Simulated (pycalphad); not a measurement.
Phase fractions of Al-5.4Sn (at.%)

CALPHAD calculation (pycalphad, COST 507 light-alloy database (1999)), 1 atm. The database dates from 1999; later assessments differ in places, in temperatures and in the compounds included. Amounts are mole fractions of atoms.

```tsv
T (K)	LIQUID	FCC_A1	BCT_A5
925	1.000	-	-
875	0.325	0.675	-
825	0.089	0.911	-
775	0.072	0.928	-
725	0.065	0.935	-
675	0.061	0.939	-
625	0.058	0.942	-
575	0.056	0.944	-
525	0.055	0.945	-
475	-	0.946	0.054
425	-	0.946	0.054
375	-	0.946	0.054
```

FCC_A1 is fcc; BCT_A5 is bct (Sn).
